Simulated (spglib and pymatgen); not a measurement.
# Tm2CdCu2: one structure

Space group P4/mbm (No. 127); a = b = 7.3812 Å, c = 3.6577 Å, α = β = γ = 90.00°

```csv
atom,site,symmetry,x,y,z
Tm,4h,m.2m,0.3262,0.1738,0.5000
Cd,2a,4/m..,0.0000,0.0000,0.0000
Cu,4g,m.2m,0.1204,0.3796,0.0000
```

### Question
List the spots of the zero-order Laue zone for the beam along [111].

### Answer
one of each Friedel pair, out to 0.82 1/Å (kinematic intensities, thin crystal, no double diffraction; above 0.5 % of the strongest):

```tsv
hkl	g (1/Å)	d (Å)	I (%)
1 -1 0	0.192	5.219	1.1
2 -2 0	0.383	2.610	54
2 -1 -1	0.408	2.451	100
1 -2 1	0.408	2.451	100
3 -2 -1	0.560	1.786	4.4
2 -3 1	0.560	1.786	4.4
3 -3 0	0.575	1.740	31
2 0 -2	0.610	1.639	0.7
0 2 -2	0.610	1.639	0.7
3 -1 -2	0.695	1.440	45
1 -3 2	0.695	1.440	45
4 -3 -1	0.730	1.369	1.0
3 -4 1	0.730	1.369	1.0
4 -4 0	0.766	1.305	33
4 -2 -2	0.816	1.225	8.7
2 -4 2	0.816	1.225	8.7
```

The structure is the DFT-relaxed one (GGA, GGA+U or r2SCAN) of Materials Project entry mp-1205861. (spglib and pymatgen; tolerance 0.01 Å.)
